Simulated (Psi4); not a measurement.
Here is a job for Psi4.
```
memory 2 GB

molecule {
1 1
Cl   -0.52926853   -1.75353596    0.00950128
Ge    0.51023595    0.00349385    0.01673165
Cl   -0.55166456    1.74622465   -0.03833428
H     2.04831220    0.01248926   -0.04525172
}

set {
  basis def2-svp
}

energy('scf')
print_variables()
```

Task: What total energy does HF/def2-SVP (Psi4) give?

Result: -2994.1624 Eh

Task: Predict the number of basis functions from HF/def2-SVP.

Result: 73
